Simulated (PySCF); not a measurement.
Gas-phase reaction: Hg + I2 → HgI2

Method: PySCF energies plus ideal-gas RRHO corrections (1 bar). † marks an energy on the PBE0/def2-TZVP geometry and frequencies; other levels use their own. CCSD(T) freezes the core. All species are closed-shell singlets. Hg, I: scalar-relativistic def2 core potential, no spin-orbit coupling. CCSD(T) isn't extrapolated to the basis-set limit; its ΔH°(298 K) is -107.6 kJ in def2-SVP and -121.3 kJ in def2-TZVPP. The harmonic model lacks anharmonicity and excited electronic states, which grow with temperature; levels with a mode under 35 cm⁻¹ are left out. Soft modes under 120 cm⁻¹ make the harmonic entropy rough for HgI2.

ΔH° and ΔS° at 298 K: BLYP/def2-TZVP† -83 kJ, -106 J/K; CCSD(T)/def2-SVP† -108 kJ, -106 J/K; HF/def2-TZVP† -144 kJ, -106 J/K; PBE/def2-SVP -99 kJ, -105 J/K; r2SCAN/def2-TZVP† -141 kJ, -106 J/K.

Q: With the heat capacities included, give log10 K (1 bar) at 500, 800, 1000, 1200, 2500 K from BLYP/def2-TZVP†, CCSD(T)/def2-SVP†, HF/def2-TZVP†, PBE/def2-SVP, r2SCAN/def2-TZVP†.

A: 
```csv
T (K),BLYP/def2-TZVP†,CCSD(T)/def2-SVP†,HF/def2-TZVP†,PBE/def2-SVP,r2SCAN/def2-TZVP†
500,3.2,5.7,9.5,4.9,9.2
800,0.0,1.5,3.9,1.0,3.7
1000,-1.1,0.2,2.1,-0.2,1.9
1200,-1.8,-0.7,0.9,-1.1,0.7
2500,-3.6,-3.1,-2.3,-3.2,-2.4
```
